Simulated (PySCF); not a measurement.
Zn(SMe)(SiH3) (CH6SSiZn), SMILES C[S][Zn][SiH3].

Geometry optimised at ωB97X-D3(BJ)/def2-SVP. The structure was generated by enumeration; whether it is a known compound was not checked. One conformer was computed; it need not be the lowest.

Level of theory: TDDFT-LC-ωPBE/def2-SVPD (PySCF 2.14.0).

Vertical excitations. 

| state | energy (eV) | λ (nm) | f | main pairs |
|---|---|---|---|---|
| S1 | 4.92 | 252 | 0.000 | HOMO→LUMO 87 % |
| S2 | 5.46 | 227 | 0.014 | HOMO−1→LUMO 88 % |
| S3 | 5.76 | 215 | 0.002 | HOMO−1→LUMO+1 59 %, HOMO→LUMO+2 26 % |
| S4 | 5.77 | 215 | 0.038 | HOMO→LUMO+1 79 % |
| S5 | 5.90 | 210 | 0.055 | HOMO→LUMO+2 54 %, HOMO−1→LUMO+1 32 % |
| S6 | 6.85 | 181 | 0.853 | HOMO−1→LUMO+2 84 % |
| S7 | 6.96 | 178 | 0.004 | HOMO→LUMO+4 55 %, HOMO→LUMO+14 14 %, HOMO→LUMO+13 9 % |
| S8 | 7.10 | 175 | 0.042 | HOMO−2→LUMO 70 %, HOMO−1→LUMO+4 16 % |
| S9 | 7.61 | 163 | 0.048 | HOMO−2→LUMO+1 75 % |
| S10 | 7.71 | 161 | 0.028 | HOMO→LUMO+3 69 %, HOMO→LUMO+6 11 % |
| T1 | 4.67 | 266 | 0 | HOMO→LUMO 77 % |
| T2 | 4.76 | 260 | 0 | HOMO−1→LUMO 81 % |
| T3 | 5.06 | 245 | 0 | HOMO−1→LUMO+1 78 %, HOMO−2→LUMO+1 12 % |
| T4 | 5.14 | 241 | 0 | HOMO→LUMO+1 89 % |
Triplets are in the Tamm–Dancoff approximation, which puts them higher than full response would, so one can lie above its singlet here.
